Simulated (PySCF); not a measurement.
Gas-phase reaction: 3 BH + N2 + NH3 → borazine

Method: PySCF energies plus ideal-gas RRHO corrections (1 bar). † marks an energy on the PBE0/def2-TZVP geometry and frequencies; other levels use their own. 6-31G* has spherical d functions here. All species are closed-shell singlets.

ωB97X-V/def2-TZVP† gives ΔH°(298 K) = -1838 kJ.

**Question.** What do ωB97M-V/def2-TZVP†, r2SCAN/def2-TZVP†, HF/6-31G* give?

**Answer.** ωB97M-V/def2-TZVP†: -1827 kJ; r2SCAN/def2-TZVP†: -1936 kJ; HF/6-31G*: -1682 kJ. For scale, ΔH°(298 K) is -1838 kJ at this level, -1827 kJ at ωB97M-V/def2-TZVP†, and runs from -2161 to -1635 kJ over the 18 levels computed.
